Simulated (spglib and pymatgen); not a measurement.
Space group Pmmm (No. 47); a = 3.9267 Å, b = 4.9436 Å, c = 8.5141 Å, α = 90.00°, β = 90.00°, γ = 90.00°

```csv
atom,site,symmetry,x,y,z
Y,1a,mmm,0.0000,0.0000,0.0000
Y,1g,mmm,0.0000,0.5000,0.5000
Cu,2q,mm2,0.0000,0.0000,0.3298
Cu,2r,mm2,0.0000,0.5000,0.1679
Cu,1d,mmm,0.5000,0.0000,0.5000
Ni,1f,mmm,0.5000,0.5000,0.0000
Ni,4v,m..,0.5000,0.2507,0.2487
```

All Ni atoms are moved by 0.15 Å along [100], the rest is kept.

What space group results, and how do the sites split?

Orthorhombic, point group mm2 (order 4, from 8), Pearson symbol oP12. (No energy is implied.) Sites in one of the equivalent settings:

Space group Pmm2 (No. 25); a = 4.944 Å, b = 8.514 Å, c = 3.927 Å, α = β = γ = 90.00°

```
atom  site  symmetry       x       y       z
----  ----  --------  ------  ------  ------
Y       1a       mm2  0.0000  0.0000  0.0000
Y       1d       mm2  0.5000  0.5000  0.0000
Cu      2g       m..  0.0000  0.3298  0.0000
Cu      2h       m..  0.5000  0.1679  0.0000
Cu      1b       mm2  0.0000  0.5000  0.5000
Ni      1c       mm2  0.5000  0.0000  0.5382
Ni      4i         1  0.2507  0.2487  0.5382
```

The structure is the DFT-relaxed one (GGA, GGA+U or r2SCAN) of Materials Project entry mp-1216156. Worked out with spglib and pymatgen to 0.01 Å.
